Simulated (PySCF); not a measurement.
Gas-phase reaction: WO₂(OH)₂ + 6 Cl ⇌ WCl₆ + 3 O + H₂O

Energies from PySCF, thermal terms from the rigid-rotor harmonic-oscillator model, ideal gas at 1 bar. † marks an energy on the PBE0/def2-TZVP geometry and frequencies. Open shells (unrestricted): Cl (multiplicity 2, electronic degeneracy 6), O (multiplicity 3, electronic degeneracy 9); the rest are closed-shell singlets. Spin-orbit splitting is ignored; it lowers the true energy and changes the entropy of Cl, O. W: scalar-relativistic def2 core potential, no spin-orbit coupling. No R ln 2 is added for the mirror-image form of WO₂(OH)₂. The harmonic model lacks anharmonicity and excited electronic states, which grow with temperature; levels with a mode under 35 cm⁻¹ are left out. Soft modes under 120 cm⁻¹ make the harmonic entropy rough for WCl₆.

| level | ΔE electronic, kJ | ΔH°(298 K), kJ | ΔS°(298 K), J/K | ΔG°(1000 K), kJ |
|---|---|---|---|---|
| HF/def2-TZVP† | 67 | 60 | -254 | 311 |
| M06-2X/def2-TZVP† | 194 | 187 | -254 | 438 |
| PBE/def2-TZVP† | 185 | 179 | -254 | 430 |
| PBE0/def2-QZVP† | 140 | 133 | -254 | 384 |
| PBE0/def2-SVP† | 147 | 140 | -254 | 391 |
| r2SCAN/def2-TZVP† | 123 | 116 | -254 | 367 |
| ωB97X-V/def2-TZVP† | 201 | 195 | -254 | 446 |
ΔH° is lowest at HF/def2-TZVP† and highest at ωB97X-V/def2-TZVP†. No reference value is set beside these.
